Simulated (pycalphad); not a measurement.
Computed with pycalphad from the COST 507 light-alloy database (1999), at 1 atm. No gas phase is included, though pure Ti would boil below 3577 °C. The data set is of 1999 and partly superseded. Kinetics are ignored, which matters at the lower temperatures.

**Question.** How does the equilibrium phase assembly of Ti-93.01W (wt.%) change on cooling from 3577 °C to 277 °C?

**Answer.** 
| T (°C) | phases above | phases below |
|---|---|---|
| 3139.6 | liquid | bcc + liquid |
| 2366.0 | bcc + liquid | bcc |
| 508.0 | bcc | bcc + hcp |
Changes were sought between steps of 75 K, so a narrower field can be missed.
